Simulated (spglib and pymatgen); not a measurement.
Simulated powder pattern, Cu Kα1, λ = 1.54056 Å (kinematic, ideal powder, no thermal factors, no anomalous dispersion; the 14 strongest lines at most, above 1 %, up to 2θ = 90°):

```
2θ (°)  I/Imax (%)
------  ----------
23.17           48
23.41           52
26.72           72
27.00           32
28.18           98
28.26           32
28.53          100
30.54           74
30.58           49
32.31           41
34.09           49
36.11           37
47.36           36
47.88           42
```

Problem. To which candidate does the pattern belong?
A. RbCoF3, P6₃/mmc (No. 194), a = b = 6.0130 Å, c = 14.7227 Å, α = β = 90.00°, γ = 120.00°
B. Rb3MnBr5, I4/mcm (No. 140), a = b = 9.2576 Å, c = 15.1998 Å, α = β = γ = 90.00°
C. Rb2CoBr4, Pnma (No. 62), a = 9.7730 Å, b = 7.5929 Å, c = 13.3355 Å, α = β = γ = 90.00°
D. Rb6Co2O7, P2₁/c (No. 14), a = 6.8478 Å, b = 9.4481 Å, c = 11.4721 Å, α = γ = 90.00°, β = 124.57°

Solution. C, Rb2CoBr4, Pnma (No. 62), a = 9.7730 Å, b = 7.5929 Å, c = 13.3355 Å, α = β = γ = 90.00°

Other candidates: Rb6Co2O7, DFT-relaxed, Materials Project mp-772572; RbCoF3, DFT-relaxed, Materials Project mp-541814; Rb3MnBr5, DFT-relaxed, Materials Project mp-1209364.

The structure is the DFT-relaxed one (GGA, GGA+U or r2SCAN) of Materials Project entry mp-23366. Analysis: spglib and pymatgen, 0.01 Å.
